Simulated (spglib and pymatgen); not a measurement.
This cell was written in a non-standard basis with a shifted origin.

```yaml
crystal:
  lattice:
    - [6.89987, 0.00000, -7.45588]
    - [-14.26205, 1.89104, 7.45588]
    - [14.26205, 1.89104, -7.45588]
  atoms:
    - { symbol: Bi, position: [0.39842, 0.74452, 0.50807] }
    - { symbol: Bi, position: [0.55562, 0.96392, 0.28867] }
    - { symbol: O, position: [0.47702, 0.35422, 0.89837] }
    - { symbol: O, position: [0.08372, 0.48002, 0.77257] }
    - { symbol: O, position: [0.94452, 0.56302, 0.68957] }
    - { symbol: O, position: [0.61732, 0.70962, 0.54297] }
    - { symbol: O, position: [0.11832, 0.05512, 0.19747] }
    - { symbol: O, position: [0.83572, 0.65332, 0.59927] }
    - { symbol: O, position: [0.00952, 0.14542, 0.10717] }
    - { symbol: O, position: [0.33672, 0.99882, 0.25377] }
    - { symbol: O, position: [0.87032, 0.22842, 0.02417] }
    - { symbol: O, position: [0.27382, 0.41792, 0.83467] }
    - { symbol: O, position: [0.68022, 0.29052, 0.96207] }
    - { symbol: Ti, position: [0.70732, 0.23542, 0.01717] }
    - { symbol: Ti, position: [0.01972, 0.51682, 0.73577] }
    - { symbol: Ti, position: [0.93432, 0.19162, 0.06097] }
    - { symbol: Ti, position: [0.24672, 0.47302, 0.77957] }
```

Problem. Find the space group, the conventional cell and the occupied Wyckoff positions.

Solution. Monoclinic, point group 2/m, Pearson symbol mS34; the primitive cell holds 17 atoms. Sites, in one of the equivalent choices of origin:

Space group C2/m (No. 12); a = 14.7243 Å, b = 3.7821 Å, c = 10.1587 Å, α = γ = 90.00°, β = 132.78°

```tsv
atom	site	symmetry	x	y	z
Ti	4i	m	0.3812	0.0000	0.4679
Ti	4i	m	0.1626	0.5000	0.2175
Bi	4i	m	0.1097	0.0000	0.8592
O	4i	m	0.2088	0.5000	0.0499
O	4i	m	0.1258	0.5000	0.3551
O	4i	m	0.4363	0.0000	0.3306
O	4i	m	0.2009	0.0000	0.2395
O	4i	m	0.1446	0.0000	0.5705
O	2b	2/m	0.0000	0.5000	0.0000
```

Structure: Materials Project mp-28962, relaxed with DFT. Analysis: spglib and pymatgen, 0.01 Å.
